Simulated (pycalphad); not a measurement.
## Phase fractions of W-50.9Al (wt.%)

Computed with pycalphad from the COST 507 light-alloy database (1999), at 1 atm. The database dates from 1999; later assessments differ in places, in temperatures and in the compounds included. Amounts are mole fractions of atoms.

```json
[
 {"T (K)": "1625", "liquid": "1.000", "AL4W": "-", "AL5W": "-", "AL12W": "-"},
 {"T (K)": "1475", "liquid": "?", "AL4W": "?", "AL5W": "-", "AL12W": "-"},
 {"T (K)": "1325", "liquid": "?", "AL4W": "?", "AL5W": "-", "AL12W": "-"},
 {"T (K)": "1175", "liquid": "0.386", "AL4W": "0.614", "AL5W": "-", "AL12W": "-"},
 {"T (K)": "1025", "liquid": "0.257", "AL4W": "-", "AL5W": "0.743", "AL12W": "-"},
 {"T (K)": "875", "liquid": "-", "AL4W": "-", "AL5W": "0.525", "AL12W": "0.475"},
 {"T (K)": "725", "liquid": "-", "AL4W": "-", "AL5W": "0.525", "AL12W": "0.475"},
 {"T (K)": "575", "liquid": "-", "AL4W": "-", "AL5W": "0.525", "AL12W": "0.475"}
]
```

Q: What belongs in the gaps?

A: 
- 1475, liquid: 0.454
- 1475, AL4W: 0.546
- 1325, liquid: 0.401
- 1325, AL4W: 0.599

Database names, with the compositions (at.%) that they take in these runs: AL4W: Al 80 W 20; AL5W: Al 83 W 17; AL12W: Al 92 W 8.
